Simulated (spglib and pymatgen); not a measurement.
Simulated powder pattern, Cu Kα, λ = 1.54184 Å (kinematic, ideal powder, no thermal factors, no anomalous dispersion; the 14 strongest lines at most, above 1 %, up to 2θ = 90°):

| 2θ (°) | I/Imax (%) |
|---|---|
| 12.49 | 83 |
| 16.86 | 29 |
| 18.46 | 45 |
| 27.09 | 21 |
| 28.10 | 100 |
| 29.15 | 62 |
| 30.14 | 97 |
| 32.98 | 50 |
| 39.02 | 22 |
| 39.21 | 20 |
| 41.09 | 39 |
| 42.23 | 30 |
| 44.41 | 24 |
| 52.13 | 23 |

**Question.** To which candidate does the pattern belong?
A) KSb2, C2/m (No. 12), a = 14.2612 Å, b = 4.2804 Å, c = 7.1171 Å, α = γ = 90.00°, β = 95.13°
B) K3Sb, P6₃/mmc (No. 194), a = b = 6.0735 Å, c = 10.7776 Å, α = β = 90.00°, γ = 120.00°
C) KCl, Fm-3m (No. 225), a = b = c = 6.2837 Å, α = β = γ = 90.00°
D) KI, Fm-3m (No. 225), a = b = c = 7.0849 Å, α = β = γ = 90.00°

**Answer.** A, KSb2, C2/m (No. 12), a = 14.2612 Å, b = 4.2804 Å, c = 7.1171 Å, α = γ = 90.00°, β = 95.13°

Other candidates: KCl, DFT-relaxed, Materials Project mp-23193; K3Sb, DFT-relaxed, Materials Project mp-14017; KI, DFT-relaxed, Materials Project mp-22898.

The structure is the DFT-relaxed one (GGA, GGA+U or r2SCAN) of Materials Project entry mp-29055. By spglib and pymatgen, symprec 0.01 Å.
